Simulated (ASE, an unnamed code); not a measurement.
**Ge(100) slab, H on the bottom face, dimerised (64 atoms): support functions against a reference**

Aim: test how closely localised support functions follow the reference on Ge(100) slab, H on the bottom face, dimerised (64 atoms), and at what cost. A setting counts as converged where the r.m.s. difference of forces stays under 1 % of the r.m.s. force.

Main program and level: unnamed code; Kohn-Sham DFT, PBE, PAW (set soft_2), plane waves.

## 1. The structure

The cell holds 64 atoms: 48 Ge and 16 H. Its edges and angles: a = 16.003 Å, b = 8.002 Å, c = 17.956 Å, α = 90.0°, β = 90.0°, γ = 90.0°. It derives from Ge (diamond-structure). Diamond-structure Ge (a = 5.658 Å), (100) slab of 6 atomic planes, 4 x 2 surface cells, H on the broken bonds of the bottom face, 10 Å of vacuum; top atoms paired into dimers, p(2x2) buckling; displaced by a Gaussian of 0.02 Å. Regions: slab, 48 atoms (48 Ge); hydrogen, 16 atoms (16 H). Vacuum lies along c.

Limits known from the start: Beside vacuum, support functions can miss their usual error bounds without a warning. The main run has no spin polarisation, so any moments at edges, vacancies or dangling bonds can't form in it. Sampling is at Γ alone, for a cell whose shortest periodic width is 8 Å.

## 2. Plane-wave single point

The first run fixes the reference, at a cutoff of 420 eV.

Contents of input.yaml:

```yaml
crystal:
  lattice:
    - [16.00324, 0.0, 0.0]
    - [0.0, 8.00162, 0.0]
    - [0.0, 0.0, 17.95585]
  atoms:
    - { symbol: Ge, position: [0.12606, 0.25051, 0.32667] }
    - { symbol: Ge, position: [5.0e-05, 0.25016, 0.40437] }
    - { symbol: Ge, position: [0.00045, 0.49968, 0.48455] }
    - { symbol: Ge, position: [0.126, 0.00125, 0.5631] }
    - { symbol: Ge, position: [0.12439, 0.2517, 0.64505] }
    - { symbol: Ge, position: [0.00186, 0.35225, 0.71957] }
    - { symbol: Ge, position: [0.12772, 0.74774, 0.32805] }
    - { symbol: Ge, position: [0.00021, 0.75036, 0.40602] }
    - { symbol: Ge, position: [0.99933, 0.00049, 0.48577] }
    - { symbol: Ge, position: [0.12626, 0.50447, 0.56279] }
    - { symbol: Ge, position: [0.12633, 0.75041, 0.6448] }
    - { symbol: Ge, position: [0.00325, 0.65147, 0.6825] }
    - { symbol: Ge, position: [0.37787, 0.25327, 0.3258] }
    - { symbol: Ge, position: [0.25039, 0.24606, 0.40711] }
    - { symbol: Ge, position: [0.25153, 0.49591, 0.48665] }
    - { symbol: Ge, position: [0.37815, 0.99952, 0.56422] }
    - { symbol: Ge, position: [0.37582, 0.24946, 0.64435] }
    - { symbol: Ge, position: [0.25197, 0.34808, 0.68354] }
    - { symbol: Ge, position: [0.37836, 0.75067, 0.32814] }
    - { symbol: Ge, position: [0.25261, 0.75212, 0.40553] }
    - { symbol: Ge, position: [0.2531, 0.00117, 0.48445] }
    - { symbol: Ge, position: [0.3766, 0.4995, 0.56255] }
    - { symbol: Ge, position: [0.37642, 0.74472, 0.64275] }
    - { symbol: Ge, position: [0.24982, 0.65029, 0.7209] }
    - { symbol: Ge, position: [0.62628, 0.24782, 0.32618] }
    - { symbol: Ge, position: [0.50126, 0.25063, 0.4067] }
    - { symbol: Ge, position: [0.50227, 0.49564, 0.48562] }
    - { symbol: Ge, position: [0.62538, 0.999, 0.56299] }
    - { symbol: Ge, position: [0.62482, 0.24712, 0.64333] }
    - { symbol: Ge, position: [0.50086, 0.35063, 0.72178] }
    - { symbol: Ge, position: [0.6268, 0.74806, 0.32693] }
    - { symbol: Ge, position: [0.5036, 0.75078, 0.40612] }
    - { symbol: Ge, position: [0.50199, 0.00094, 0.48517] }
    - { symbol: Ge, position: [0.62849, 0.50147, 0.56344] }
    - { symbol: Ge, position: [0.62735, 0.74812, 0.64174] }
    - { symbol: Ge, position: [0.50181, 0.65113, 0.6821] }
    - { symbol: Ge, position: [0.87547, 0.24592, 0.32696] }
    - { symbol: Ge, position: [0.75158, 0.25005, 0.40644] }
    - { symbol: Ge, position: [0.75129, 0.50439, 0.48475] }
    - { symbol: Ge, position: [0.87576, 0.99506, 0.5663] }
    - { symbol: Ge, position: [0.87783, 0.24803, 0.64335] }
    - { symbol: Ge, position: [0.75123, 0.35041, 0.68398] }
    - { symbol: Ge, position: [0.87722, 0.74438, 0.32816] }
    - { symbol: Ge, position: [0.75237, 0.74802, 0.4054] }
    - { symbol: Ge, position: [0.75063, 0.00148, 0.48657] }
    - { symbol: Ge, position: [0.87586, 0.49709, 0.56401] }
    - { symbol: Ge, position: [0.87671, 0.75176, 0.64238] }
    - { symbol: Ge, position: [0.75104, 0.6551, 0.72218] }
    - { symbol: H, position: [0.12674, 0.09339, 0.27773] }
    - { symbol: H, position: [0.12565, 0.40376, 0.27862] }
    - { symbol: H, position: [0.12799, 0.90915, 0.28015] }
    - { symbol: H, position: [0.12791, 0.59238, 0.277] }
    - { symbol: H, position: [0.37802, 0.0979, 0.27814] }
    - { symbol: H, position: [0.37393, 0.4025, 0.27774] }
    - { symbol: H, position: [0.37661, 0.90406, 0.27772] }
    - { symbol: H, position: [0.37639, 0.58931, 0.27975] }
    - { symbol: H, position: [0.62459, 0.09229, 0.27884] }
    - { symbol: H, position: [0.62615, 0.4088, 0.27974] }
    - { symbol: H, position: [0.62628, 0.90332, 0.27794] }
    - { symbol: H, position: [0.6306, 0.59536, 0.27841] }
    - { symbol: H, position: [0.87511, 0.09533, 0.279] }
    - { symbol: H, position: [0.87346, 0.40538, 0.27801] }
    - { symbol: H, position: [0.87516, 0.90082, 0.2818] }
    - { symbol: H, position: [0.87623, 0.59492, 0.28067] }
kpoints:
  mp_grid: { grid: [1, 1, 1] }
hamiltonian:
  xc: pbe
scf:
  occupations: { method: gaussian, width: 0.05 }
output:
  forces: true
  populations: true
  dos:
    method: { smearing: { sigma: 0.15 } }
    de: 0.1
    projected:
      site_lists:
        Ge: [Ge]
        H: [H]
        slab: [0, 1, 2, 3, 4, 5, 6, 7, 8, 9, 10, 11, 12, 13, 14, 15, 16, 17, 18, 19, 20, 21, 22, 23, 24, 25, 26, 27, 28, 29, 30, 31, 32, 33, 34, 35, 36, 37, 38, 39, 40, 41, 42, 43, 44, 45, 46, 47]
        hydrogen: [48, 49, 50, 51, 52, 53, 54, 55, 56, 57, 58, 59, 60, 61, 62, 63]
  eigenvalues: true
  write_density: true
  write_potential: true
  volumetric_format: npy
```

Run with:

```sh
dft run input.yaml --threads 8 --pin off --max-ram 15872MiB --backend cpu --events-out ev --progress --plain --runs-dir out
```

Numbers of over 12 decimals in the logs are rounded to 6 here.

Log:

```text
Engine: dft, x86_64-unknown-linux-gnu
Pseudopotentials: kind: paw
Pseudopotential: Ge, paw, valence charge 14, recommended cutoff 420 eV (normal), Ge.paw
Pseudopotential: H, paw, valence charge 1, recommended cutoff 420 eV (normal), H.paw
[... 5 lines on functional and potentials left out ...]
Crystal: 64 atoms, lattice volume = 2299.280 Å³
Basis set: ecut = 420 eV, 44931 PW (Γ), exchange–correlation on 216×108×250 points (8 copies of the dense FFT grid, shifted against one another)
Bands: 413, of which v1, the nominal top of the filled ones, is band 344 counted from 1 (343 counted from 0)
Symmetry: 1 space group operations
Space group: P1 (ITA 1), of the structure as read, at distance tolerance 1.3e-4 Å
k-points: 1
[... 5 lines on functional and potentials left out ...]
Initial density: superposition of atomic densities (neutral atoms: chi_scale 0, normalization atom), corrected by the library's trained network
Initial wavefunctions: pseudopotential atomic-orbital guess
Functional: x = pbe(κ = 0.804, μ = 0.219515), c = pbe(β = 0.066725)
SCF iter   1: F=—  HF=-206389.278266 eV  |F-HF|=—  |Δ(HF+E_count)|=         —  Δρ=4.31e-3  dr2=1.23e0  ethr=1.77e-3  ⟨swp⟩=6.0  Hψ=1506  notcnv=0  defer=10
preconditioner: auto → LDOS  [metal: Δε(μ)=0.042 eV  Ē_g=21.720 eV  σ=0.050 eV  W_gap=0.45  n_scr=422 (ndim 8)  ℏωp=20.3 eV  f_vac=0.476  D(μ)=42.41/eV (n_scr^D=246)  β→1.0]
SCF iter   2: F=—  HF=-206389.144617 eV  |F-HF|=—  |Δ(HF+E_count)|=   1.34e-1  Δρ=2.00e-3  dr2=1.74e-1  ethr=1.79e-4  ⟨swp⟩=2.0  Hψ=554  notcnv=0  defer=64
SCF iter   3: F=—  HF=-206389.127959 eV  |F-HF|=—  |Δ(HF+E_count)|=   1.67e-2  Δρ=1.11e-3  dr2=1.50e-1  ethr=2.53e-5  ⟨swp⟩=2.0  Hψ=698  notcnv=0  defer=64
SCF iter   4: F=—  HF=-206389.113470 eV  |F-HF|=—  |Δ(HF+E_count)|=   1.45e-2  Δρ=5.39e-4  dr2=3.72e-2  ethr=2.18e-5  ⟨swp⟩=2.0  Hψ=424  notcnv=0  defer=64
SCF iter   5: F=—  HF=-206389.110968 eV  |F-HF|=—  |Δ(HF+E_count)|=   2.50e-3  Δρ=3.27e-4  dr2=9.08e-3  ethr=5.41e-6  ⟨swp⟩=2.0  Hψ=442  notcnv=0  defer=64
SCF iter   6: F=—  HF=-206389.109906 eV  |F-HF|=—  |Δ(HF+E_count)|=   1.06e-3  Δρ=1.54e-4  dr2=2.08e-3  ethr=1.32e-6  ⟨swp⟩=2.0  Hψ=634  notcnv=0  defer=64
SCF iter   7: F=—  HF=-206389.109798 eV  |F-HF|=—  |Δ(HF+E_count)|=   1.08e-4  Δρ=8.64e-5  dr2=7.63e-4  ethr=3.03e-7  ⟨swp⟩=2.0  Hψ=427  notcnv=0  defer=64
SCF iter   8: F=—  HF=-206389.109707 eV  |F-HF|=—  |Δ(HF+E_count)|=   9.12e-5  Δρ=4.53e-5  dr2=2.35e-4  ethr=1.11e-7  ⟨swp⟩=2.0  Hψ=433  notcnv=0  defer=64
SCF iter   9: F=—  HF=-206389.109689 eV  |F-HF|=—  |Δ(HF+E_count)|=   1.72e-5  Δρ=2.94e-5  dr2=8.48e-5  ethr=3.42e-8  ⟨swp⟩=2.0  Hψ=436  notcnv=0  defer=64
SCF iter  10: F=—  HF=-206389.109814 eV  |F-HF|=—  |Δ(HF+E_count)|=   1.25e-4  Δρ=1.80e-5  dr2=3.34e-5  ethr=1.23e-8  ⟨swp⟩=2.0  Hψ=570  notcnv=0  defer=64
SCF iter  11: F=—  HF=-206389.109811 eV  |F-HF|=—  |Δ(HF+E_count)|=   2.83e-6  Δρ=9.71e-6  dr2=8.71e-6  ethr=4.85e-9  ⟨swp⟩=2.0  Hψ=507  notcnv=0  defer=64
SCF iter  12: F=—  HF=-206389.109810 eV  |F-HF|=—  |Δ(HF+E_count)|=   6.41e-7  Δρ=5.21e-6  dr2=3.12e-6  ethr=1.27e-9  ⟨swp⟩=2.0  Hψ=521  notcnv=0  defer=64
SCF iter  13: F=—  HF=-206389.109810 eV  |F-HF|=—  |Δ(HF+E_count)|=   3.38e-7  Δρ=3.02e-6  dr2=8.47e-7  ethr=4.54e-10  ⟨swp⟩=2.0  Hψ=521  notcnv=0  defer=64
SCF iter  14: F=—  HF=-206389.109810 eV  |F-HF|=—  |Δ(HF+E_count)|=   5.74e-8  Δρ=1.76e-6  dr2=2.46e-7  ethr=1.23e-10  ⟨swp⟩=2.0  Hψ=679  notcnv=0  defer=64
SCF iter  15: F=-206389.109810 eV  HF=-206389.109810 eV  |F-HF|=5.62e-8  |Δ(HF+E_count)|=   1.37e-8  Δρ=1.08e-6  dr2=8.35e-8  ethr=1.45e-11  ⟨swp⟩=17.0  Hψ=2911  notcnv=0
SCF 1 converged in 15 iterations: F = -206389.109810 eV  dr2 = 8.35e-8
  greatest PAW one-centre occupation: 0.998 electrons in one spin orbital (limit 2), on the Ge atom at site 11 (counted from 0), in its partial waves of l = 2
WARN: The output density's exchange-correlation potential varies sharply where the density is thin. Do not read a vacuum level from v_tot or v_xc, or from such a field of the output density. On a cell that repeats whose density bears no net charge and no dipole along the vacuum's axis use v_es (v_loc + v_h of the components); [...]
SCF converged after 15 iterations
Free energy (F): -206389.109810 eV
Harris-Foulkes:  -206389.109810 eV  (|F-HF|=5.62e-8)
Internal energy: -206389.032668 eV  (E = F + TS)
E sigma→0 (E₀):  -206389.071239 eV
Entropy (-TS):   -0.077142 eV (-1.205 meV/atom)
Fermi energy:    1.473643 eV
--- Per-component energies (eV) ---
  E_band       = -11564.378292
  E_kinetic    = 5588.858590
  E_local      = -405045.927861  (includes V_loc(G=0)·N_el)
  E_nonlocal   = 20127.918480
  E_hartree    = 193047.260037
  E_xc         = -3770.045533
  E_vxc        = -3284.285788  (∫ρ·V_xc dr)
  E_paw        = -96969.880501  (= ΣΔE_a)
  E_vpaw       = -15045.458506  (= ΣTr[D̂ρ^β])
  E_aug_tail   = -0.005756  (compensation charges beyond the density's cutoff)
  E_ewald      = 80632.789877
  E_smearing   = -0.077142  (= −TS)
  E_closure    = -0.000000  (closes the sum)
  Σ components = -206389.109810   (vs F -206389.109810, Δ=0.00e0)
--- Forces (eV/Å), atoms counted from 1 ---
  atom   1  Ge    -0.02594299    -0.59669106     0.54984647
  atom   2  Ge     0.14979463     0.01015762     0.14654816
  atom   3  Ge     0.03272696    -0.22393022    -0.12945357
  atom   4  Ge     0.05344620    -0.00282885     0.17151734
  atom   5  Ge    -1.07041805    -0.39117762    -0.28970932
  atom   6  Ge    -0.14579723    -0.69660461     0.42989588
  atom   7  Ge    -0.18832167     0.30135622    -0.04096625
  atom   8  Ge     0.37415211    -0.08909680     0.02701572
  atom   9  Ge     0.12317810     0.05498908    -0.11412764
  atom  10  Ge    -0.14050060    -0.35254408    -0.46217596
  atom  11  Ge     1.94828222     0.87724486    -0.35593385
  atom  12  Ge    -0.81570325    -0.77146141     0.48869488
  atom  13  Ge    -0.32381504    -0.77194387     1.21528629
  atom  14  Ge     0.27422033     0.45474288    -0.52913173
[...]
atom  63  H      0.03386373    -0.06727266    -0.35304684
  atom  64  H      0.04394913    -0.50245973    -0.68424304
  max |Σ_I F_I| component: 6.06e-5 eV/Å
--- Band table (eV) ---
  k-point 0: bands = ["-23.1306", "-23.0962", "-23.0862", "-23.0854", [... 397 levels ...], "6.3020", "6.4130", "6.4408", "6.4670", "6.4765", "6.5282", "6.5489", "6.6252", "6.6764", "6.7026", "6.7572", "6.8313"]
--- Löwdin populations: 64 sites ---
  site symbol       q [e]
     0     Ge     13.8102
     1     Ge     14.0154
     2     Ge     14.0018
[...]
63      H      1.0404
  spilling = 0.002405 (of n_electrons = 688.000000)
```

Wall time 15 s (8 threads of Intel Xeon Platinum 8488C (Sapphire Rapids), shared host); peak memory 2.9 GiB; 1.8 min of CPU time.

The program notes that the exchange-correlation potential is rough where the density is thin.

Numbers from this run:

- free energy: -206389.1098 eV
- free energy per atom: -3224.8298 eV/atom
- SCF cycles: 15
- r.m.s. force component: 0.4821 eV/Å
- longest force: 2.166 eV/Å
- Fermi energy: 1.474 eV
- levels partly filled by over 2 per cent: 4
- spilling of the projection: 0.002405

Neighbours are counted within 2.88 Å (Ge-Ge), 1.89 Å (Ge-H).

Length of the force by element and coordination:

| element | coordination | atoms | mean length of the force (eV/Å) | spread | least | most |
| --- | --- | --- | --- | --- | --- | --- |
| Ge | all | 48 | 0.766 | 0.485 | 0.177 | 2.17 |
| Ge | 3 | 8 | 0.884 | 0.168 | 0.637 | 1.22 |
| Ge | 4 | 40 | 0.742 | 0.522 | 0.177 | 2.17 |
| H | all | 16 | 0.535 | 0.194 | 0.285 | 0.850 |

Löwdin charges by element and coordination (they lack the spilled electrons, 0.026 e an atom on average):

| element | coordination | atoms | mean charge (e) | spread | least | most |
| --- | --- | --- | --- | --- | --- | --- |
| Ge | all | 48 | 0.0493 | 0.0801 | -0.0791 | 0.196 |
| Ge | 3 | 8 | 0.0319 | 0.102 | -0.0791 | 0.137 |
| Ge | 4 | 40 | 0.0527 | 0.0743 | -0.0203 | 0.196 |
| H | all | 16 | -0.0444 | 0.0022 | -0.0482 | -0.0404 |

By region:

| region | atoms | mean length of the force (eV/Å) |
| --- | --- | --- |
| slab | 48 | 0.766 |
| hydrogen | 16 | 0.535 |

Density of states as counts of states in windows of 1 eV (from the Fermi level), total and the larger projections:

| from (eV) | to (eV) | total | slab | Ge p | Ge s | H s | hydrogen |
| --- | --- | --- | --- | --- | --- | --- | --- |
| -10 | -9 | 20.7 | 18.6 | 4.8 | 13.7 | 2.0 | 2.0 |
| -9 | -8 | 15.5 | 14.8 | 4.7 | 10.0 | 0.7 | 0.7 |
| -8 | -7 | 5.1 | 4.7 | 1.8 | 2.9 | 0.4 | 0.4 |
| -7 | -6 | 19.0 | 17.7 | 8.5 | 9.2 | 1.2 | 1.2 |
| -6 | -5 | 14.0 | 9.3 | 5.6 | 3.6 | 4.5 | 4.5 |
| -5 | -4 | 6.5 | 6.0 | 3.7 | 2.3 | 0.4 | 0.4 |
| -4 | -3 | 18.1 | 17.2 | 15.3 | 1.9 | 0.7 | 0.7 |
| -3 | -2 | 32.7 | 29.3 | 27.9 | 1.4 | 3.2 | 3.2 |
| -2 | -1 | 28.3 | 26.0 | 25.2 | 0.8 | 2.1 | 2.1 |
| -1 | 0 | 25.0 | 24.2 | 22.8 | 1.4 | 0.6 | 0.6 |
| 0 | 1 | 9.0 | 8.6 | 6.8 | 1.8 | 0.1 | 0.1 |
| 1 | 2 | 18.2 | 16.9 | 10.3 | 6.6 | 0.3 | 0.3 |
| 2 | 3 | 26.3 | 23.0 | 17.2 | 5.8 | 0.9 | 0.9 |
| 3 | 4 | 27.8 | 22.4 | 19.0 | 3.3 | 1.5 | 1.5 |
| 4 | 5 | 41.7 | 26.5 | 22.7 | 3.8 | 2.0 | 2.0 |

Between -25 and -10 eV lie 502 more states.

The levels nearest the highest filled one (over half full), pooled over k-points and spins:

| level less the highest filled one (eV) | occupation |
| --- | --- |
| -0.389 | 2 |
| -0.293 | 2 |
| -0.273 | 2 |
| -0.035 | 1.89 |
| -0.0133 | 1.67 |
| 0 | 1.45 |
| 0.0219 | 0.986 |
| 0.891 | 0 |
| 0.951 | 0 |
| 0.981 | 0 |
| 0.995 | 0 |
| 1.39 | 0 |

Planar average of the electrostatic potential energy along the normal, with the Fermi level as zero, after a running mean with a triangular window 4 Å wide at its base:

| height (Å) | potential energy (eV) |
| --- | --- |
| 0.0 | 4.66 |
| 0.6 | 4.65 |
| 1.0 | 4.64 |
| 1.6 | 4.62 |
| 2.0 | 4.60 |
| 2.6 | 4.53 |
| 3.0 | 4.35 |
| 3.6 | 3.71 |
| 4.0 | 2.88 |
| 4.6 | 1.34 |
| 5.0 | 0.01 |
| 5.6 | -1.57 |
| 6.2 | -2.66 |
| 6.6 | -3.11 |
| 7.2 | -3.39 |
| 7.6 | -3.43 |
| 8.2 | -3.44 |
| 8.6 | -3.51 |
| 9.2 | -3.51 |
| 9.6 | -3.57 |
| 10.2 | -3.82 |
| 10.6 | -3.99 |
| 11.2 | -4.19 |
| 11.6 | -4.12 |
| 12.2 | -3.34 |
| 12.8 | -1.82 |
| 13.2 | -0.36 |
| 13.8 | 1.65 |
| 14.2 | 2.88 |
| 14.8 | 3.96 |
| 15.2 | 4.39 |
| 15.8 | 4.63 |
| 16.2 | 4.68 |
| 16.8 | 4.69 |
| 17.2 | 4.68 |
| 17.8 | 4.67 |

Valence density in the cb plane at fractional x = 0.124, with atoms of Ge and H within 0.2 Å of it. It is the smooth field of the valence electrons, not physical close to the nuclei.

Ten steps, logarithmic in the rise over the least value, from '0' (0 e/Å³) to '9' (36 e/Å³), each cell a mean:
```
00000000000111000000001377310000000000000000
00000000000132100000000122211000000000000000
00000000000122211000000011122110000000000000
00000000000014652000000001147520000000000000
00000000000026983100000000269821000000000000
00000000000124762100000001147520000000000000
00000000000122221000000011122110000000000000
00000000000232100000000133211000000000000000
00000000000111000000001388310000000000000000
00000000000010000000001499410000000000000000
00000000000122000000001255210000000000000000
00000000000232110000000111111100000000000000
00000000000123431000000001124310000000000000
00000000000026972100000000269721000000000000
00000000000026972100000000269721000000000000
00000000000123431000000001134310000000000000
00000000000232110000000111111100000000000000
00000000000122100000001255210000000000000000
00000000000011000000001499410000000000000000
```
Columns run along c (18.0 Å), rows up along b (8.0 Å). Atoms in or near the plane, at fractional coordinates: Ge at (0.33, 0.25), Ge at (0.56, 0.00), Ge at (0.65, 0.25), Ge at (0.33, 0.75), Ge at (0.56, 0.50), Ge at (0.64, 0.75), H at (0.28, 0.09), H at (0.28, 0.40), H at (0.28, 0.91), H at (0.28, 0.59).

Electrostatic potential energy in the cb plane at fractional x = 0.124, with atoms of Ge and H within 0.2 Å of it. With pseudopotentials it is smooth inside the atoms' cores, unlike the true potential.

Values in eV, 10 rows by 16 columns, each cell a mean:
```
  6   6   6   5 -12   3   5   4 -15 -21   2   5   6   6   6   6
  6   6   6   6  -8 -18   2   5   2  -5 -19   1   6   6   6   6
  6   6   6   6 -12 -33  -1   5   4 -10 -33  -3   6   6   6   6
  6   6   6   5 -12 -12   3   5  -1  -7 -12   2   6   6   6   6
  6   6   6   5  -6   4   5   4 -19 -26   2   5   6   6   6   6
  6   6   6   5 -11   3   5   4 -14 -20   1   4   6   6   6   6
  6   6   6   5 -10 -18   2   5   3  -5 -20   1   6   6   6   6
  6   6   6   5 -12 -32  -1   5   4 -10 -33  -3   6   6   6   6
  6   6   6   5 -12 -11   3   5  -1  -6 -11   3   6   6   6   6
  6   6   6   5  -6   4   5   4 -19 -26   2   5   6   6   6   6
```
Columns run along c (18.0 Å; values clipped at the 3rd and 97th percentile), rows up along b (8.0 Å). Atoms in or near the plane, at fractional coordinates: Ge at (0.33, 0.25), Ge at (0.56, 0.00), Ge at (0.65, 0.25), Ge at (0.33, 0.75), Ge at (0.56, 0.50), Ge at (0.64, 0.75), H at (0.28, 0.09), H at (0.28, 0.40), H at (0.28, 0.91), H at (0.28, 0.59).

Mean Löwdin charges: Ge +0.05, H -0.04 e. Charges this small depend on the projection, at times even in sign. Within 0.4 eV of the Fermi level the largest share is Ge p (87 % of the projected weight). The potential slopes across the vacuum by 0.025 eV/Å: the slab bears a dipole, and with periodic images along the normal there is no flat vacuum level to read.

(Continued in part 2 of 2.)

[Logs are printed without paths, hosts, clocks, repeated set-up lines and the standing remarks that a program may print on its own settings, such as how far it seeks lower states.]

[Hosts, paths, dates, database ids (printed as entryN), source tags and the programs' standing remarks are cut or masked in the printed files.]
